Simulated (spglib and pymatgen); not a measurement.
## CaP₂H₄O₈ in P-1

Space group P-1 (No. 2); a = 5.5798 Å, b = 7.8104 Å, c = 8.3814 Å, α = 111.20°, β = 108.54°, γ = 93.67°

```tsv
atom	site	symmetry	x	y	z
Ca	2i	1	0.1915	0.3176	0.4198
H	1c	-1	0.0000	0.5000	0.0000
H	1f	-1	0.5000	0.0000	0.5000
H	2i	1	0.1508	0.1438	0.7808
H	2i	1	0.2440	0.9824	0.0014
H	2i	1	0.4051	0.6775	0.0623
P	2i	1	0.1726	0.7321	0.3132
P	2i	1	0.5225	0.2554	0.1571
O	2i	1	0.5574	0.7140	0.0300
O	2i	1	0.7757	0.1853	0.1842
O	2i	1	0.2864	0.1013	0.1186
O	2i	1	0.5148	0.4216	0.3188
O	2i	1	0.0443	0.6038	0.3753
O	2i	1	0.1701	0.6298	0.1153
O	2i	1	0.5451	0.1687	0.5557
O	2i	1	0.0258	0.9030	0.3158
```

Task: Expand the sites to the full conventional cell.

Result: 30 atoms, in fractional coordinates:

```tsv
atom	x	y	z
Ca	0.1915	0.3176	0.4198
Ca	0.8085	0.6824	0.5802
H	0.0000	0.5000	0.0000
H	0.5000	0.0000	0.5000
H	0.1508	0.1438	0.7808
H	0.8492	0.8562	0.2192
H	0.2440	0.9824	0.0014
H	0.7560	0.0176	0.9986
H	0.4051	0.6775	0.0623
H	0.5949	0.3225	0.9377
P	0.1726	0.7321	0.3132
P	0.8274	0.2679	0.6868
P	0.4775	0.7446	0.8429
P	0.5225	0.2554	0.1571
O	0.4426	0.2860	0.9700
O	0.5574	0.7140	0.0300
O	0.2243	0.8147	0.8158
O	0.7757	0.1853	0.1842
O	0.2864	0.1013	0.1186
O	0.7136	0.8987	0.8814
O	0.4852	0.5784	0.6812
O	0.5148	0.4216	0.3188
O	0.0443	0.6038	0.3753
O	0.9557	0.3962	0.6247
O	0.1701	0.6298	0.1153
O	0.8299	0.3702	0.8847
O	0.4549	0.8313	0.4443
O	0.5451	0.1687	0.5557
O	0.0258	0.9030	0.3158
O	0.9742	0.0970	0.6842
```

The structure is the DFT-relaxed one (GGA, GGA+U or r2SCAN) of Materials Project entry mp-24361. (spglib and pymatgen; tolerance 0.01 Å.)
